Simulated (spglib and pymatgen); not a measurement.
**Mg₂Cu₃Ge: a form to analyse**

The cell below is in an arbitrary setting: basis, origin, orientation and order of atoms are not standard.

```
Mg2Cu3Ge
1.0
   -7.52400     4.34398     7.95531
    5.01600     0.00000     0.00000
    2.50800     4.34398     0.00000
Cu Ge Mg
6 2 4
Direct
  0.44293   0.17565   0.52143
  0.44293   0.68808   0.00900
  0.94293   0.51727   0.33819
  0.94293   0.00484   0.85062
  0.94293   0.51727   0.85062
  0.44293   0.17565   0.00900
  0.69293   0.84646   0.92981
  0.19293   0.84646   0.42981
  0.13038   0.38803   0.15903
  0.25548   0.30490   0.70060
  0.75548   0.63823   0.53393
  0.63038   0.05470   0.32570
```

Task: Determine the space group and list the independent atoms.

Result: Hexagonal, point group 6/mmm, Pearson symbol hP12; the primitive cell holds 12 atoms. Sites, in one of the equivalent choices of origin:

Space group P6₃/mmc (No. 194); a = 5.0160 Å, b = 5.0160 Å, c = 7.9553 Å, α = 90.00°, β = 90.00°, γ = 120.00°

```json
[
 {"atom": "Mg", "site": "4f", "symmetry": "3m.", "x": "0.3333", "y": "0.6667", "z": "0.0626"},
 {"atom": "Cu", "site": "6h", "symmetry": "mm2", "x": "0.3416", "y": "0.1708", "z": "0.2500"},
 {"atom": "Ge", "site": "2a", "symmetry": "-3m.", "x": "0.0000", "y": "0.0000", "z": "0.0000"}
]
```

Coordinates from mp-1222187 of the Materials Project (computed, not measured). Worked out with spglib and pymatgen to 0.01 Å.
